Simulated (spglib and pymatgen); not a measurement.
Simulated powder pattern, Cu Kα, λ = 1.54184 Å (kinematic, ideal powder, no thermal factors, no anomalous dispersion; the 14 strongest lines at most, above 1 %, up to 2θ = 90°):

| 2θ (°) | I/Imax (%) |
|---|---|
| 24.84 | 20 |
| 28.36 | 22 |
| 28.74 | 78 |
| 29.97 | 100 |
| 32.50 | 94 |
| 32.57 | 93 |
| 34.39 | 83 |
| 35.35 | 32 |
| 35.42 | 30 |
| 41.36 | 50 |
| 41.38 | 52 |
| 58.67 | 20 |
| 68.70 | 21 |
| 68.74 | 21 |

Which structure gives this pattern?
(A) PrNdAl4, F-43m (No. 216), a = b = c = 8.0400 Å, α = β = γ = 90.00°
(B) Pr6Fe13Sb, I4/mcm (No. 140), a = b = 8.1158 Å, c = 23.6019 Å, α = β = γ = 90.00°
(C) Pr2CdSb4, P-4m2 (No. 115), a = b = 4.3491 Å, c = 11.0995 Å, α = β = γ = 90.00°
(D) PrNdSb4, C2/m (No. 12), a = 6.1395 Å, b = 6.2941 Å, c = 18.6362 Å, α = γ = 90.00°, β = 90.15°

D, PrNdSb4, C2/m (No. 12), a = 6.1395 Å, b = 6.2941 Å, c = 18.6362 Å, α = γ = 90.00°, β = 90.15°

Other candidates: PrNdAl4, DFT-relaxed, Materials Project mp-1219707; Pr2CdSb4, DFT-relaxed, Materials Project mp-1219919; Pr6Fe13Sb, DFT-relaxed, Materials Project mp-1197545.

Structure: Materials Project mp-1219753, relaxed with DFT. By spglib and pymatgen, symprec 0.01 Å.
